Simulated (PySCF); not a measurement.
Gas-phase reaction: 4 Cl + C₄H₈ (cis-2-butene) → 4 CH₂Cl

Method: PySCF energies plus ideal-gas RRHO corrections (1 bar). S°(298 K) at PBE0/def2-TZVP differs from the NASA 1993 table for C₄H₈ (cis-2-butene) (-6 J/mol/K); whether the harmonic model or the table's entry is off was not settled. † marks an energy on the PBE0/def2-TZVP geometry and frequencies; other levels use their own. Open shells (unrestricted): Cl (multiplicity 2, electronic degeneracy 6), CH₂Cl (multiplicity 2); the rest are closed-shell singlets. Spin-orbit splitting is ignored; it lowers the true energy and changes the entropy of Cl. B3LYP is the form with VWN-RPA correlation. CH₂Cl: computed as isolated molecules; such fragments, hydroxides, amides, oligomers or adducts are transient or little studied in the gas. The harmonic model lacks anharmonicity and excited electronic states, which grow with temperature; levels with a mode under 35 cm⁻¹ are left out. Internal rotation in C₄H₈ (cis-2-butene) is treated as a harmonic vibration of one conformer, which makes the entropy rough.

```tsv
level	ΔE electronic, kJ	ΔH°(298 K), kJ	ΔS°(298 K), J/K	ΔG°(1600 K), kJ
B3LYP/def2-TZVP†	-1	-40	17	-63
BLYP/def2-TZVP†	-19	-58	17	-81
PBE/def2-TZVP†	-70	-109	17	-133
PBE0/def2-TZVP	-41	-80	17	-103
LDA/def2-TZVP†	-123	-162	17	-186
ωB97M-V/def2-TZVP†	-6	-45	17	-68
ωB97X-V/def2-TZVP†	-8	-48	17	-71
```
ΔH° is lowest at LDA/def2-TZVP† and highest at B3LYP/def2-TZVP†. No reference value is set beside these.
